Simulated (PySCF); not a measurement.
Gas-phase reaction: SiH₂ + SiO + H₂O → 2 H₂SiO

Energies from PySCF (xtb for GFN2), thermal terms from the rigid-rotor harmonic-oscillator model, ideal gas at 1 bar. † marks an energy on the PBE0/def2-TZVP geometry and frequencies; other levels use their own. All species are closed-shell singlets. B3LYP is the form with VWN-RPA correlation. H₂SiO: computed as isolated molecules; such fragments, hydroxides, amides, oligomers or adducts are transient or little studied in the gas. The harmonic model lacks anharmonicity and excited electronic states, which grow with temperature; levels with a mode under 35 cm⁻¹ are left out.

| level | ΔE electronic, kJ | ΔH°(298 K), kJ | ΔS°(298 K), J/K | ΔG°(600 K), kJ |
|---|---|---|---|---|
| B3LYP/def2-TZVP† | -136 | -141 | -138 | -58 |
| BLYP/def2-TZVP† | -136 | -141 | -138 | -58 |
| GFN2-xTB | -489 | -490 | -136 | -408 |
| HF/def2-TZVP† | -116 | -122 | -138 | -38 |
| M06-2X/def2-TZVP† | -126 | -131 | -138 | -48 |
| PBE/def2-SVP | -137 | -142 | -137 | -59 |
| PBE/def2-TZVP† | -145 | -151 | -138 | -67 |
| r2SCAN/def2-TZVP† | -173 | -178 | -138 | -95 |
| LDA/def2-TZVP† | -167 | -172 | -138 | -88 |
| ωB97M-V/def2-TZVP† | -123 | -128 | -138 | -45 |
| ωB97X-V/def2-TZVP† | -150 | -155 | -138 | -72 |
ΔH° is lowest at GFN2-xTB and highest at HF/def2-TZVP†. No reference value is set beside these.
